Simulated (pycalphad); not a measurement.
All values are pycalphad results on the COST 507 light-alloy database (1999) (1 atm), not direct measurements. No gas phase is included, though pure Mg would boil below 1377 °C. The data set is of 1999 and partly superseded. Not assessed as a whole: an extrapolation from subsystems, which can miss ternary compounds. Kinetics are ignored, which matters at the lower temperatures.

Mg-4.91Mn-2.81Cr-0.48Al (at.%): equilibrium cooling sequence

```
T (°C)           phases above               phases below
------  ---------------------  -------------------------
816.3            bcc + liquid      bcc + CR3MN5 + liquid
649.8   bcc + CR3MN5 + liquid         bcc + CR3MN5 + hcp
521.0      bcc + CR3MN5 + hcp  bcc + CR3MN5 + β-Mn + hcp
```

Changes were sought between steps of 25 K, so a narrower field can be missed. At the top of the range, 1377 °C, the alloy is not yet fully liquid: it holds liquid + bcc.

Database names, with the compositions (at.%) that they take in these runs: CR3MN5: Mn 62 Cr 38.
